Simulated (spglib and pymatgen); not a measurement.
Space group C2/c (No. 15); a = 10.3210 Å, b = 10.3126 Å, c = 15.2623 Å, α = 90.00°, β = 99.74°, γ = 90.00°

```tsv
atom	site	symmetry	x	y	z
Al	8f	1	0.1448	0.4369	0.3372
Al	8f	1	0.1021	0.1901	0.1640
Tl	8f	1	0.2830	0.0645	0.3859
Tl	8f	1	0.4611	0.3115	0.1114
S	8f	1	0.2526	0.3132	0.2512
S	4e	2	0.0000	0.5656	0.2500
S	4e	2	0.0000	0.0604	0.2500
S	8f	1	0.2081	0.0654	0.0772
S	8f	1	0.0432	0.3132	0.4268
```

**Question.** Do the factor-group analysis of the Γ-point phonons.

**Answer.** Point group 2/m, 32 atoms in the primitive cell, 96 modes. Γ = 23Ag + 25Bg + 23Au + 25Bu. Acoustic: Au + 2Bu. IR active: 22Au + 23Bu. Raman active: 23Ag + 25Bg. Silent: none. (Labels as in phonopy's character tables, standard setting.)

**Question.** State what symmetry allows for the dielectric, piezoelectric and elastic tensors.

**Answer.** 
| Item | Result |
|---|---|
| Point group | 2/m |
| Centre of inversion | yes |
| Chiral (Sohncke) group | no |
| Spontaneous polarisation | forbidden |
| Dielectric tensor | 4 independent; non-zero ε11, ε22, ε33, ε13 |
| Piezoelectric tensor | all zero |
| Elastic tensor | 13 independent; non-zero C11, C12, C13, C15, C22, C23, C25, C33, C35, C44, C46, C55, C66 |

(Cartesian frame: b along y, a along x; Voigt indices.)

The structure is the DFT-relaxed one (GGA, GGA+U or r2SCAN) of Materials Project entry mp-985477. Analysis: spglib and pymatgen, 0.01 Å.
